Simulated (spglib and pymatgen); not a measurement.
# K$_{2}$MnO$_{4}$ structure problem

The cell below is in an arbitrary setting: basis, origin, orientation and order of atoms are not standard.

```yaml
crystal:
  lattice:
    - [7.09582, -6.85841, -2.94921]
    - [-3.12883, 9.54516, 6.24576]
    - [2.09894, -1.77704, 9.18259]
  atoms:
    - { symbol: K, position: [0.30880, 0.25535, 0.81404] }
    - { symbol: K, position: [0.91670, 0.58085, 0.48854] }
    - { symbol: K, position: [0.17582, 0.72989, 0.83950] }
    - { symbol: K, position: [0.56792, 0.40439, 0.16500] }
    - { symbol: K, position: [0.78334, 0.22989, 0.33950] }
    - { symbol: K, position: [0.70128, 0.75535, 0.31404] }
    - { symbol: K, position: [0.74438, 0.08085, 0.98854] }
    - { symbol: K, position: [0.74024, 0.90439, 0.66500] }
    - { symbol: Mn, position: [0.18356, 0.51351, 0.55588] }
    - { symbol: Mn, position: [0.30106, 0.47173, 0.09766] }
    - { symbol: Mn, position: [0.34284, 0.01351, 0.05588] }
    - { symbol: Mn, position: [0.14178, 0.97173, 0.59766] }
    - { symbol: O, position: [0.39748, 0.72862, 0.34077] }
    - { symbol: O, position: [0.36377, 0.04220, 0.52719] }
    - { symbol: O, position: [0.11031, 0.70692, 0.13381] }
    - { symbol: O, position: [0.26023, 0.66424, 0.63381] }
    - { symbol: O, position: [0.26461, 0.44304, 0.62635] }
    - { symbol: O, position: [0.92548, 0.75662, 0.81277] }
    - { symbol: O, position: [0.55914, 0.22862, 0.84077] }
    - { symbol: O, position: [0.80291, 0.20692, 0.63381] }
    - { symbol: O, position: [0.56763, 0.16424, 0.13381] }
    - { symbol: O, position: [0.91699, 0.82100, 0.51973] }
    - { symbol: O, position: [0.37431, 0.27832, 0.51973] }
    - { symbol: O, position: [0.68171, 0.77832, 0.01973] }
    - { symbol: O, position: [0.08714, 0.25662, 0.31277] }
    - { symbol: O, position: [0.22439, 0.32100, 0.01973] }
    - { symbol: O, position: [0.12085, 0.94304, 0.12635] }
    - { symbol: O, position: [0.22001, 0.54220, 0.02719] }
```

What is the symmetry of this crystal? Give space group, standard cell and sites.

Orthorhombic, point group mmm, Pearson symbol oP28; the primitive cell holds 28 atoms. Sites, in one of the equivalent choices of origin:

Space group Pnma (No. 62); a = 7.6197 Å, b = 5.8157 Å, c = 10.2998 Å, α = β = γ = 90.00°

| atom | site | symmetry | x | y | z |
|---|---|---|---|---|---|
| K | 4c | .m. | 0.1618 | 0.2500 | 0.0862 |
| K | 4c | .m. | 0.0127 | 0.7500 | 0.3038 |
| Mn | 4c | .m. | 0.2291 | 0.2500 | 0.4204 |
| O | 4c | .m. | 0.0140 | 0.2500 | 0.4192 |
| O | 4c | .m. | 0.2004 | 0.7500 | 0.0719 |
| O | 8d | 1 | 0.3070 | 0.0213 | 0.3463 |

Structure: Materials Project mp-504636, relaxed with DFT. Worked out with spglib and pymatgen to 0.01 Å.
